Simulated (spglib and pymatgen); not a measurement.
```cif
data_ErNaO8Pd6
_chemical_formula_sum 'Na1 Er1 Pd6 O8'
_space_group_name_H-M_alt 'Pm-3'
_space_group_IT_number 200
_space_group_name_Hall '-P 2 2 3'
_cell_length_a 5.81580
_cell_length_b 5.81580
_cell_length_c 5.81580
_cell_angle_alpha 90.000
_cell_angle_beta 90.000
_cell_angle_gamma 90.000
loop_
_atom_site_label
_atom_site_type_symbol
_atom_site_symmetry_multiplicity
_atom_site_Wyckoff_symbol
_atom_site_fract_x
_atom_site_fract_y
_atom_site_fract_z
_atom_site_occupancy
Na1 Na 1 b 0.50000 0.50000 0.50000 1
Er1 Er 1 a 0.00000 0.00000 0.00000 1
Pd1 Pd 6 f 0.00000 0.50000 0.25094 1
O1 O 8 i 0.23978 0.23978 0.23978 1
```

Problem. Compute the powder pattern for Cu Kα radiation (λ = 1.54184 Å).

Solution. Simulated powder pattern, Cu Kα, λ = 1.54184 Å (kinematic, ideal powder, no thermal factors, no anomalous dispersion; the 30 strongest lines at most, above 1 %, up to 2θ = 90°):

```
2θ (°)  I/Imax (%)          hkl
------  ----------  -----------
15.23           19        (100)
26.55          6.6        (111)
30.75           12        (200)
34.48          100  (201)+(210)
37.89           62        (211)
44.04          1.1        (220)
46.87          5.4  (221)+(300)
52.16          3.1        (311)
54.67           13        (222)
57.10           23  (320)+(302)
59.47           32  (312)+(321)
64.04           17        (400)
66.26          2.9  (322)+(401)
70.59          1.2        (331)
72.71          5.1  (420)+(402)
74.81           19  (412)+(421)
76.89          7.3        (332)
83.02          1.0  (403)+(430)
87.07          1.1  (511)+(333)
```

Coordinates from mp-1210087 of the Materials Project (computed, not measured). Analysis: spglib and pymatgen, 0.01 Å.
